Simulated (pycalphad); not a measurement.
Effect of Ti content in Fe-Ti

Source of the numbers: pycalphad with the COST 507 light-alloy database (1999); pressure 1 atm. These are 1990s assessments: newer ones move some temperatures and phases. Phase fractions are per mole of atoms.

```
alloy             liquidus (K)  first solid  solidus (K)                   phases at 1025 K
----------------  ------------  -----------  -----------  ---------------------------------
Fe-1.2Ti (at.%)           1794       BCC_A2         1766                        BCC_A2 1.00
Fe-1.81Ti (at.%)          1785       BCC_A2         1747                        BCC_A2 1.00
Fe-2.41Ti (at.%)          1776       BCC_A2         1729  BCC_A2 1.00, LAVES_C14 under 0.01
Fe-3.62Ti (at.%)          1758       BCC_A2         1696        BCC_A2 0.95, LAVES_C14 0.05
```

Database names, with the compositions (at.%) that they take in these runs: LAVES_C14: Fe 67-72 Ti 28-33. BCC_A2 is bcc.
